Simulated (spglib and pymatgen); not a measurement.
# Ho(CuGe)$_{2}$ structure problem

A powder of Ho(CuGe)₂ is tetragonal.

Simulated powder pattern, Co Kα, λ = 1.79026 Å (kinematic, ideal powder, no thermal factors, no anomalous dispersion; the 18 strongest lines at most, above 1 %, up to 2θ = 90°):

```
2θ (°)  I/Imax (%)
------  ----------
20.07          1.9
27.77          7.9
36.86           23
40.23           77
40.79          6.6
42.32          100
53.12           54
56.14          6.4
58.63           33
60.99          2.2
68.68           33
69.07          5.7
75.31           13
78.45           17
81.01          1.4
83.07           26
88.36          6.4
89.98          4.6
```

### Question
Index the lines and give the lattice centring and cell parameters.

### Answer
Centring I, a = b = 4.0039 Å, c = 10.2754 Å, α = β = γ = 90.00°. Lines: 20.07° (002), 27.77° (101), 36.86° (110), 40.23° (103), 40.79° (004), 42.32° (112), 53.12° (200), 56.14° (114), 58.63° (105), 60.99° (211), 68.68° (213), 69.07° (204), 75.31° (116), 78.45° (220), 81.01° (107), 83.07° (215), 88.36° (008), 89.98° (310). The structure behind the pattern has space group I4/mmm (No. 139); the lines alone need not fix it.

The structure is the DFT-relaxed one (GGA, GGA+U or r2SCAN) of Materials Project entry mp-4539. (spglib and pymatgen; tolerance 0.01 Å.)
